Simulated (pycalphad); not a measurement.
Phase fractions of Cu-51.75Al (at.%)

CALPHAD calculation (pycalphad, COST 507 light-alloy database (1999)), 1 atm. The database dates from 1999; later assessments differ in places, in temperatures and in the compounds included. Phase fractions are per mole of atoms.

| T (K) | liquid | ALCU_EPSILON | ALCU_ETA | ALCU_THETA |
|---|---|---|---|---|
| 1150 | 1.000 | - | - | - |
| 1075 | 0.878 | 0.122 | - | - |
| 1000 | 0.510 | 0.490 | - | - |
| 925 | 0.340 | 0.660 | - | - |
| 850 | - | - | 0.871 | 0.129 |
| 775 | - | - | 0.882 | 0.118 |
| 700 | - | - | 0.889 | 0.111 |
| 625 | - | - | 0.893 | 0.107 |
| 550 | - | - | 0.894 | 0.106 |

Database names, with the compositions (at.%) that they take in these runs: ALCU_EPSILON: Cu 54-57 Al 43-46; ALCU_ETA: Cu 50 Al 49; ALCU_THETA: Al 67 Cu 33.
